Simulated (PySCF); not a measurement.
Gas-phase reaction: 6 Al + Al(OH)3 ⇌ AlH3 + 3 Al2O

Method: PySCF energies plus ideal-gas RRHO corrections (1 bar). S°(298 K) at PBE0/def2-TZVP differs from the NASA 1993 table for Al2O (+6 J/mol/K); whether the harmonic model or the table's entry is off was not settled. † marks an energy on the PBE0/def2-TZVP geometry and frequencies; other levels use their own. CCSD(T) freezes the core. 6-31G* has spherical d functions here. Open shells (unrestricted): Al (multiplicity 2, electronic degeneracy 6); the rest are closed-shell singlets. Spin-orbit splitting is ignored; it lowers the true energy and changes the entropy of Al. B3LYP is the form with VWN-RPA correlation. Al(OH)3, AlH3: computed as isolated molecules; such fragments, hydroxides, amides, oligomers or adducts are transient or little studied in the gas. CCSD(T) isn't extrapolated to the basis-set limit; its ΔH°(298 K) is -1284.7 kJ in def2-SVP and -1280.5 kJ in def2-TZVPP. The harmonic model lacks anharmonicity and excited electronic states, which grow with temperature; levels with a mode under 35 cm⁻¹ are left out. Soft modes under 120 cm⁻¹ make the harmonic entropy rough for Al2O. Warning, large T1 diagnostic: Al2O (CCSD(T)/def2-SVP†).

ΔH° and ΔS° at 298 K: B3LYP/6-31G* -1301 kJ, -304 J/K; BLYP/def2-TZVP† -1296 kJ, -310 J/K; CCSD(T)/def2-SVP† -1285 kJ, -310 J/K.

Question: With the heat capacities included, give log10 K (1 bar) at 800, 1000, 1800, 2000, 2500 K from B3LYP/6-31G*, BLYP/def2-TZVP†, CCSD(T)/def2-SVP†.

Answer: 
```csv
T (K),B3LYP/6-31G*,BLYP/def2-TZVP†,CCSD(T)/def2-SVP†
800,68.7,68.1,67.4
1000,51.7,51.1,50.5
1800,21.3,20.8,20.5
2000,17.5,17.0,16.7
2500,10.6,10.2,9.9
```
